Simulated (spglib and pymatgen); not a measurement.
## PbSeO3: one structure

```cif
data_O24Pb8Se8
_chemical_formula_sum 'Pb8 Se8 O24'
_space_group_name_H-M_alt 'P21/c'
_space_group_IT_number 14
_space_group_name_Hall '-P 2ybc'
_cell_length_a 9.18932
_cell_length_b 8.07302
_cell_length_c 8.84857
_cell_angle_alpha 90.000
_cell_angle_beta 103.398
_cell_angle_gamma 90.000
loop_
_atom_site_label
_atom_site_type_symbol
_atom_site_symmetry_multiplicity
_atom_site_Wyckoff_symbol
_atom_site_fract_x
_atom_site_fract_y
_atom_site_fract_z
_atom_site_occupancy
Pb1 Pb 4 e 0.39760 0.18120 0.27210 1
Pb2 Pb 4 e 0.00510 0.83550 0.17520 1
Se1 Se 4 e 0.67810 0.10130 0.05560 1
Se2 Se 4 e 0.20230 0.49360 0.05140 1
O1 O 4 e 0.34740 0.84450 0.13390 1
O2 O 4 e 0.13090 0.32230 0.12530 1
O3 O 4 e 0.38700 0.44800 0.10220 1
O4 O 4 e 0.33150 0.38950 0.45990 1
O5 O 4 e 0.15530 0.05490 0.35630 1
O6 O 4 e 0.86810 0.12520 0.12550 1
```

Question: Compute the powder pattern for Cu Kα radiation (λ = 1.54184 Å).

Answer: Simulated powder pattern, Cu Kα, λ = 1.54184 Å (kinematic, ideal powder, no thermal factors, no anomalous dispersion; the 30 strongest lines at most, above 1 %, up to 2θ = 90°):

```
2θ (°)  d (Å)  I/Imax (%)             hkl
------  -----  ----------  --------------
14.79   5.991          15           (110)
20.64   4.304          20           (002)
22.74   3.910          21           (210)
23.42   3.798          22           (012)
25.18   3.537          14        (-2 0 2)
25.41   3.506          22        (-1 2 1)
26.89   3.316          12           (211)
27.26   3.272         100           (121)
27.33   3.264          31           (112)
27.54   3.239          87        (-2 1 2)
29.82   2.996          25           (220)
29.99   2.980          23           (300)
30.02   2.976          16        (-2 2 1)
30.36   2.944          38           (022)
31.43   2.847          37        (-3 1 1)
32.02   2.795          13           (310)
32.04   2.794          30           (202)
32.44   2.760          49        (-1 1 3)
34.93   2.568          13           (031)
35.70   2.515          20        (-1 3 1)
42.20   2.141          21  (312)+(-2 3 2)
43.52   2.079          20           (014)
43.71   2.071          21        (-2 1 4)
45.73   1.984          19        (-1 3 3)
46.81   1.941          20        (-1 4 1)
47.92   1.898          13           (141)
49.88   1.828          15           (421)
51.54   1.773          20        (-3 3 3)
53.91   1.701          19           (233)
59.65   1.550          12           (314)
```

Structure: Materials Project mp-630329, relaxed with DFT. By spglib and pymatgen, symprec 0.01 Å.
